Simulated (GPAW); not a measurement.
Input and output of a self-consistent single point for CuI (F-43m, 16 atoms in the cell) (GPAW).

Level of theory: PBEsol, real-space grid, GPAW PAW datasets PBEsol (made by gpaw-setup) in GPAW.

The change in words: 2 x 2 x 2 supercell; kpts: 3 3 3 → 2 2 2. Reference geometry:
```xyz
2
Lattice="0.0000 3.0401 3.0401 3.0401 0.0000 3.0401 3.0401 3.0401 0.0000" Properties=species:S:1:pos:R:3 pbc="T T T"
Cu     0.0000     0.0000     0.0000
I      1.5201     1.5201     1.5201
```

Reference input (self-consistent single point, DFT PBEsol, real-space grid, GPAW PAW datasets PBEsol (made by gpaw-setup)): mode = fd; h = 0.18 Å; xc = PBEsol; kpts = 3 3 3; mesh shift (steps) = 0 0 0; occupations.name = fermi-dirac; occupations.width = 0.05 eV; nbands = -6; convergence.bands = -4; symmetry.symmorphic = false; symmetry.tolerance = 0.0005; maxiter = 150. This run's input differs from it in these lines:

```diff
@@ -3,8 +3,22 @@
 
-atoms = Atoms(['Cu', 'I'],
-              cell=[[0.000000, 3.040125, 3.040125],
-                    [3.040125, 0.000000, 3.040125],
-                    [3.040125, 3.040125, 0.000000]],
+atoms = Atoms(['Cu', 'Cu', 'Cu', 'Cu', 'Cu', 'Cu', 'Cu', 'Cu', 'I', 'I', 'I', 'I', 'I', 'I', 'I', 'I'],
+              cell=[[0.000000, 6.080250, 6.080250],
+                    [6.080250, 0.000000, 6.080250],
+                    [6.080250, 6.080250, 0.000000]],
               positions=[[0.000000, 0.000000, 0.000000],
-                         [1.520063, 1.520063, 1.520063]],
+                         [3.040125, 3.040125, 0.000000],
+                         [3.040125, 0.000000, 3.040125],
+                         [6.080250, 3.040125, 3.040125],
+                         [0.000000, 3.040125, 3.040125],
+                         [3.040125, 6.080250, 3.040125],
+                         [3.040125, 3.040125, 6.080250],
+                         [6.080250, 6.080250, 6.080250],
+                         [1.520063, 1.520063, 1.520063],
+                         [4.560188, 4.560188, 1.520063],
+                         [4.560188, 1.520063, 4.560188],
+                         [7.600313, 4.560188, 4.560188],
+                         [1.520063, 4.560188, 4.560188],
+                         [4.560188, 7.600313, 4.560188],
+                         [4.560188, 4.560188, 7.600313],
+                         [7.600313, 7.600313, 7.600313]],
               pbc=True)
@@ -14,3 +28,3 @@
             xc='PBEsol',
-            kpts=(3, 3, 3),
+            kpts={'size': (2, 2, 2), 'gamma': True},
             occupations={'name': 'fermi-dirac', 'width': 0.05},
```

Output, abridged:

```
     iter     time        total  log10-change:
                         energy   eigst   dens
iter:   1 --:--:--   -51.056197   +0.55
iter:   2 --:--:--   -51.487152   -0.20  -1.55
iter:   3 --:--:--   -55.260423   -0.36  -1.53
iter:   4 --:--:--   -50.095422   -0.10  -1.36
iter:   5 --:--:--   -52.333620   -0.20  -1.73
iter:   6 --:--:--   -50.614505   -0.39  -1.84
iter:   7 --:--:--   -50.322567   -2.01  -2.29
iter:   8 --:--:--   -50.316456   -2.09  -2.69
iter:   9 --:--:--   -50.577950   -1.36  -2.77
iter:  10 --:--:--   -50.474207   -2.32  -2.26
iter:  11 --:--:--   -50.300282   -1.55  -2.31
   [... lines left out ...]
iter: 150 --:--:--   -50.313400c  -5.49  -11.97c

Did not converge!

Here are some tips:

1) Make sure the geometry and spin-state is physically sound.
2) Use less aggressive density mixing.
3) Solve the eigenvalue problem more accurately at each scf-step.
4) Use a smoother distribution function for the occupation numbers.
5) Try adding more empty states.
6) Use enough k-points.
7) Don't let your structure optimization algorithm take too large steps.
8) Solve the Poisson equation more accurately.
9) Better initial guess for the wave functions.

See details here:

    https://gpaw.readthedocs.io/documentation/convergence.html
Traceback (most recent call last):
   [... frames left out ...]
gpaw.KohnShamConvergenceError: Did not converge!  See text output for help.
```

The run ended unconverged after 150 iterations. 

The starting cell has typed, rounded lattice constants, without a prior relaxation at this level. Its lattice was rescaled by up to half a per cent.

Cost on one core of a shared machine: roughly 30 min.
